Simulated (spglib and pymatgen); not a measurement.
Space group P2₁/c (No. 14); a = 5.4576 Å, b = 5.5972 Å, c = 9.5022 Å, α = 90.00°, β = 124.52°, γ = 90.00°

```tsv
atom	site	symmetry	x	y	z
Ca	4e	1	0.7340	0.0523	0.2458
Fe	2d	-1	0.5000	0.0000	0.5000
Mo	2a	-1	0.0000	0.0000	0.0000
O	4e	1	0.3490	0.7945	0.0487
O	4e	1	0.2405	0.2853	0.0482
O	4e	1	0.1599	0.9707	0.2519
```

### Question
Generate every atomic position in the conventional cell.

### Answer
20 atoms, in fractional coordinates:

| atom | x | y | z |
|---|---|---|---|
| Ca | 0.2660 | 0.5523 | 0.2542 |
| Ca | 0.2660 | 0.9477 | 0.7542 |
| Ca | 0.7340 | 0.0523 | 0.2458 |
| Ca | 0.7340 | 0.4477 | 0.7458 |
| Fe | 0.5000 | 0.0000 | 0.5000 |
| Fe | 0.5000 | 0.5000 | 0.0000 |
| Mo | 0.0000 | 0.0000 | 0.0000 |
| Mo | 0.0000 | 0.5000 | 0.5000 |
| O | 0.3490 | 0.7055 | 0.5487 |
| O | 0.3490 | 0.7945 | 0.0487 |
| O | 0.6510 | 0.2055 | 0.9513 |
| O | 0.6510 | 0.2945 | 0.4513 |
| O | 0.2405 | 0.2147 | 0.5482 |
| O | 0.2405 | 0.2853 | 0.0482 |
| O | 0.7595 | 0.7147 | 0.9518 |
| O | 0.7595 | 0.7853 | 0.4518 |
| O | 0.1599 | 0.5293 | 0.7519 |
| O | 0.1599 | 0.9707 | 0.2519 |
| O | 0.8401 | 0.0293 | 0.7481 |
| O | 0.8401 | 0.4707 | 0.2481 |

The structure is the DFT-relaxed one (GGA, GGA+U or r2SCAN) of Materials Project entry mp-18783. Worked out with spglib and pymatgen to 0.01 Å.
